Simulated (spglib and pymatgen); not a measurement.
Space group Pm-3n (No. 223); a = b = c = 8.1442 Å, α = β = γ = 90.00°

```json
[
 {"atom": "Ba", "site": "8e", "symmetry": ".32", "x": "0.2500", "y": "0.2500", "z": "0.2500"},
 {"atom": "Ho", "site": "2a", "symmetry": "m-3.", "x": "0.0000", "y": "0.0000", "z": "0.0000"},
 {"atom": "Cu", "site": "6b", "symmetry": "mmm..", "x": "0.0000", "y": "0.0000", "z": "0.5000"},
 {"atom": "O", "site": "12f", "symmetry": "mm2..", "x": "0.0000", "y": "0.0000", "z": "0.2722"},
 {"atom": "O", "site": "6c", "symmetry": "-4m.2", "x": "0.0000", "y": "0.5000", "z": "0.2500"}
]
```

List all atoms of the conventional cell.

34 atoms, in fractional coordinates:

```tsv
atom	x	y	z
Ba	0.2500	0.2500	0.2500
Ba	0.2500	0.2500	0.7500
Ba	0.2500	0.7500	0.2500
Ba	0.2500	0.7500	0.7500
Ba	0.7500	0.2500	0.2500
Ba	0.7500	0.2500	0.7500
Ba	0.7500	0.7500	0.2500
Ba	0.7500	0.7500	0.7500
Ho	0.0000	0.0000	0.0000
Ho	0.5000	0.5000	0.5000
Cu	0.0000	0.0000	0.5000
Cu	0.0000	0.5000	0.0000
Cu	0.0000	0.5000	0.5000
Cu	0.5000	0.0000	0.0000
Cu	0.5000	0.0000	0.5000
Cu	0.5000	0.5000	0.0000
O	0.0000	0.0000	0.2722
O	0.0000	0.0000	0.7278
O	0.0000	0.2722	0.0000
O	0.0000	0.7278	0.0000
O	0.2278	0.5000	0.5000
O	0.2722	0.0000	0.0000
O	0.5000	0.2278	0.5000
O	0.5000	0.5000	0.2278
O	0.5000	0.5000	0.7722
O	0.5000	0.7722	0.5000
O	0.7278	0.0000	0.0000
O	0.7722	0.5000	0.5000
O	0.0000	0.5000	0.2500
O	0.0000	0.5000	0.7500
O	0.2500	0.0000	0.5000
O	0.5000	0.2500	0.0000
O	0.5000	0.7500	0.0000
O	0.7500	0.0000	0.5000
```

The structure is the DFT-relaxed one (GGA, GGA+U or r2SCAN) of Materials Project entry mp-1214501. By spglib and pymatgen, symprec 0.01 Å.
